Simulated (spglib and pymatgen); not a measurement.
This cell was written in a non-standard basis with a shifted origin.

```cif
data_Ba3MgO9Ta2
_chemical_formula_sum 'Ba3 Mg1 O9 Ta2'
_space_group_name_H-M_alt 'P 1'
_space_group_IT_number 1
_cell_length_a 9.25629
_cell_length_b 7.17867
_cell_length_c 9.25629
_cell_angle_alpha 39.146
_cell_angle_beta 66.284
_cell_angle_gamma 39.146
loop_
_space_group_symop_operation_xyz
  'x, y, z'
loop_
_atom_site_label
_atom_site_type_symbol
_atom_site_fract_x
_atom_site_fract_y
_atom_site_fract_z
_atom_site_occupancy
Ba1 Ba 0.20773 0.96691 0.26015 1
Ba2 Ba 0.54106 0.63103 0.92681 1
Ba3 Ba 0.87440 0.29515 0.59348 1
Mg1 Mg 0.54106 0.13103 0.92681 1
O1 O 0.71315 0.43934 0.27099 1
O2 O 0.54106 0.13103 0.42681 1
O3 O 0.88524 0.79018 0.09890 1
O4 O 0.36897 0.82272 0.58263 1
O5 O 0.04106 0.63103 0.42681 1
O6 O 0.19688 0.47188 0.75472 1
O7 O 0.71315 0.95561 0.75472 1
O8 O 0.36897 0.30645 0.09890 1
O9 O 0.04106 0.13103 0.92681 1
Ta1 Ta 0.87440 0.80778 0.59348 1
Ta2 Ta 0.20773 0.45428 0.26015 1
```

### Question
Reduce this cell to its standard setting and name the space group.

### Answer
Trigonal, point group -3m, Pearson symbol hP15; the primitive cell holds 15 atoms. Sites, in one of the equivalent choices of origin:

Space group P-3m1 (No. 164); a = b = 5.8434 Å, c = 7.1787 Å, α = β = 90.00°, γ = 120.00°

| atom | site | symmetry | x | y | z |
|---|---|---|---|---|---|
| Ba | 2d | 3m. | 0.6667 | 0.3333 | 0.3359 |
| Ba | 1a | -3m. | 0.0000 | 0.0000 | 0.0000 |
| Mg | 1b | -3m. | 0.0000 | 0.0000 | 0.5000 |
| Ta | 2d | 3m. | 0.3333 | 0.6667 | 0.1768 |
| O | 6i | .m. | 0.1721 | 0.3442 | 0.3246 |
| O | 3e | .2/m. | 0.0000 | 0.5000 | 0.0000 |

The structure is the DFT-relaxed one (GGA, GGA+U or r2SCAN) of Materials Project entry mp-6325. By spglib and pymatgen, symprec 0.01 Å.
